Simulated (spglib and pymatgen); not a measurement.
Space group Ibam (No. 72); a = 5.6905 Å, b = 11.1987 Å, c = 5.9900 Å, α = 90.00°, β = 90.00°, γ = 90.00°

```json
[
 {"atom": "Li", "site": "8g", "symmetry": ".2.", "x": "0.0000", "y": "0.2356", "z": "0.2500"},
 {"atom": "Li", "site": "4b", "symmetry": "222", "x": "0.0000", "y": "0.5000", "z": "0.2500"},
 {"atom": "Cu", "site": "4c", "symmetry": "..2/m", "x": "0.0000", "y": "0.0000", "z": "0.0000"},
 {"atom": "S", "site": "8j", "symmetry": "..m", "x": "0.2279", "y": "0.3669", "z": "0.0000"}
]
```

### Question
List the strongest reflections for neutron radiation (λ = 1.5401 Å).

### Answer
Simulated powder pattern, neutron, λ = 1.5401 Å (kinematic, ideal powder, no thermal factors, coherent scattering alone; the 30 strongest lines at most, above 1 %, up to 2θ = 90°):

```csv
2θ (°),I/Imax (%),hkl
15.81,60,(020)
17.46,93,(110)
26.81,33,(121)
28.57,60,(130)
29.80,79,(002)
34.74,21,(112)
35.35,32,(220)
41.75,14,(132)
43.37,15,(150)
43.84,14,(202)
44.24,12,(042)
45.40,12,(240)
46.89,16,(222)
48.63,21,(310)
53.51,19,(152)
54.18,12,(330)
55.25,100,(242)
58.08,16,(312)
60.00,16,(170)
64.85,17,(114)
69.55,26,(134)
73.33,20,(224)
73.63,32,(402)
74.78,30,(082)
78.05,18,(370)
78.57,12,(154)
82.41,20,(314)
82.50,12,(442)
86.26,11,(192)
86.77,12,(334)
```

The structure is the DFT-relaxed one (GGA, GGA+U or r2SCAN) of Materials Project entry mp-1177695. (spglib and pymatgen; tolerance 0.01 Å.)
